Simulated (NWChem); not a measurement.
|  | SMILES | formula | geometry optimised at |
|---|---|---|---|
| A | CNB(C)F | C2H7BFN | B3LYP/6-31G* (spherical d) |
| B | [SiH][SiH3] | Si2H4, singlet | PBE0/def2-SVP |
| C | O=CCB(F)O | C2H4BFO2 | PBE0/def2-SVP |
| D | O=CB(CF)O | C2H4BFO2 | PBE0/def2-SVP |

Question: Rank by dipole moment, lowest first, as NWChem gives it at M06-2X/def2-TZVP. Flexible species stand in one conformer each, which need not be the lowest.

Answer: B (0.27 D), D (1.43 D), A (2.22 D), C (3.30 D)
